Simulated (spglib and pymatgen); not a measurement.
## Er₂TeO₂ in I4/mmm

Space group I4/mmm (No. 139); a = 3.8740 Å, b = 3.8740 Å, c = 12.3108 Å, α = 90.00°, β = 90.00°, γ = 90.00°

| atom | site | symmetry | x | y | z |
|---|---|---|---|---|---|
| Er | 4e | 4mm | 0.0000 | 0.0000 | 0.3364 |
| Te | 2a | 4/mmm | 0.0000 | 0.0000 | 0.0000 |
| O | 4d | -4m2 | 0.0000 | 0.5000 | 0.2500 |

All Er atoms are moved by 0.15 Å along [010], the rest is kept.

Q: Give the symmetry of the changed crystal and its independent sites.

A: Orthorhombic, point group mm2 (order 4, from 16), Pearson symbol oI10. (No energy is implied.) Sites in one of the equivalent settings:

Space group Imm2 (No. 44); a = c = 3.874 Å, b = 12.311 Å, α = β = γ = 90.00°

```json
[
 {"atom": "Er", "site": "4d", "symmetry": "m..", "x": "0.0000", "y": "0.3364", "z": "0.0387"},
 {"atom": "Te", "site": "2a", "symmetry": "mm2", "x": "0.0000", "y": "0.0000", "z": "0.0000"},
 {"atom": "O", "site": "4d", "symmetry": "m..", "x": "0.0000", "y": "0.2500", "z": "0.5000"}
]
```

The structure is the DFT-relaxed one (GGA, GGA+U or r2SCAN) of Materials Project entry mp-1178355. By spglib and pymatgen, symprec 0.01 Å.
